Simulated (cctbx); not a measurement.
**What is wrong with this refinement?**

Cell a = 5.9730 Å, b = 13.1370 Å, c = 5.9290 Å, α = 90.00°, β = 107.64°, γ = 90.00°; space group P2_1/c (no. 14). The compound is Sr2MnAs2H4O10.

Simulated single-crystal data (cctbx): Cu Kα, λ = 1.54184 Å, to d = 0.83 Å, 95 % of the full sphere, strongest reflection 70000 counts, noise from counting, a 1.5 % proportional error and a noise floor of 15 counts (s.d.); no absorption.

An anisotropic refinement with weights 1/σ² prints:

```text
Rint 0.014, 808 unique reflections to 0.83 A
cycle     R1     wR2    GooF  max shift (A)
   1  0.1049  0.2473  16.384   0.17148
  12  0.0471  0.1322   8.758   0.00506
final R1 0.0471 wR2 0.1322 GooF 8.757  parameters 77  data/parameter 10.5
atom        x        y        z      Ueq    occ   su(xyz)  su(Uiso or U11)
Sr1    0.43288  0.38253  0.25515   0.0108  1.000  0.00019  0.0006
As1    0.77378  0.37081  0.93440   0.0090  1.000  0.00020  0.0007
Cl1    0.00000  0.00000  0.00000   0.0004  1.000  0.00000  0.0013  NPD
O1     0.79773  0.64495  0.46534   0.0320  1.000  0.00316  0.0076
O2     0.54454  0.29605  0.91144   0.0251  1.000  0.00177  0.0051
O3     0.06210  0.32789  0.99868   0.0177  1.000  0.00154  0.0040
O4     0.70503  0.44672  0.64810   0.0156  1.000  0.00150  0.0042
O5     0.75615  0.46690  0.14832   0.0525  1.000  0.00285  0.0062
H1     0.28401  0.14527  0.18794   0.0001  1.000  0.02580  0.0279
H2     0.17007  0.16982  0.04817   0.0049  1.000  0.04148  0.0732
difference map: max 5.26 min -0.89 rms 0.39
Q1    0.0000  0.5000  0.5000    2    5.35  0.00 A from Cl1
Q2    0.1221  0.2263  0.0026    4    0.83  0.81 A from H2
Q3    0.2074  0.5135  0.8011    4    0.75  0.40 A from O5
Q4    0.2827  0.9998  0.1276    4    0.54  1.48 A from O5
Q5    0.4076  0.5671  0.7024    4    0.48  1.12 A from Sr1
Q6    0.5000  0.0755  0.9918    4    0.48  1.33 A from O4
```

**Question.** Can this result stand? If not, what is the likely fault?

Mend it. The fault: wrong element: Cl1 is Mn. Against the right model at the same level, R1 goes from 0.0071 to 0.0471 and GooF from 1.05 to 8.76, U of Cl1 shrinks from 0.0171 to 0.0004 Å², the top difference peak, 5.3 e/Å³, lies on Cl1 and Cl1 goes non-positive-definite. Cl1 has 8 electrons too few and its U shrinks to make up, as expected. The fit had not settled when the cycles ran out.

The compound is Sr2MnAs2H4O10. The right model at the same level gives:

```text
Rint 0.014, 808 unique reflections to 0.83 A
cycle     R1     wR2    GooF  max shift (A)
   1  0.0619  0.1515  10.035   0.05962
   8  0.0072  0.0161   1.070   0.01595
final R1 0.0071 wR2 0.0158 GooF 1.048  parameters 77  data/parameter 10.5
atom        x        y        z      Ueq    occ   su(xyz)  su(Uiso or U11)
Sr1    0.43275  0.38250  0.25518   0.0100  1.000  0.00002  0.0001
As1    0.77372  0.37078  0.93431   0.0083  1.000  0.00002  0.0001
Mn1    0.00000  0.00000  0.00000   0.0171  1.000  0.00000  0.0002
O1     0.79959  0.64579  0.46703   0.0299  1.000  0.00025  0.0007
O2     0.54725  0.29584  0.91262   0.0262  1.000  0.00022  0.0006
O3     0.06386  0.32770  0.99854   0.0174  1.000  0.00018  0.0005
O4     0.70752  0.44615  0.64900   0.0149  1.000  0.00018  0.0005
O5     0.75855  0.46706  0.15056   0.0452  1.000  0.00031  0.0007
H1     0.28881  0.15421  0.17206   0.0143  1.000  0.00357  0.0044
H2     0.15070  0.20837  0.03523   0.0187  1.000  0.00329  0.0046
difference map: max 0.36 min -0.33 rms 0.06
Q1    0.0820  0.2020  0.9329    4    0.37  0.63 A from H2
Q2    0.4617  0.1213  0.1230    4    0.24  1.23 A from H1
Q3    0.3872  0.1603  0.2332    4    0.24  0.59 A from H1
Q4    0.0379  0.1522  0.2383    4    0.21  1.53 A from O3
Q5    0.3606  0.6819  0.7664    4    0.20  1.53 A from Sr1
Q6    0.3369  0.5550  0.9416    4    0.20  0.72 A from O5
```

Isotropic U is held between 0.0001 and 1 Å² by the program, and listed peak heights are interpolated, so they can pass the grid's maximum.

This is a model crystal, built by substitution and not relaxed, with assumed displacement parameters.

Run times and hardware (cctbx, Sr2MnAs2H4O10), all on 1 thread of Arm Neoverse V2, shared host:

| run | wall time |
| --- | --- |
| refinement | 0.79 s |
| refinement (altered settings) | 0.98 s |

[Middle refinement cycles are left out of these outputs.]

[Logs are printed without paths, hosts, clocks, repeated set-up lines and the standing remarks that a program may print on its own settings, such as how far it seeks lower states.]
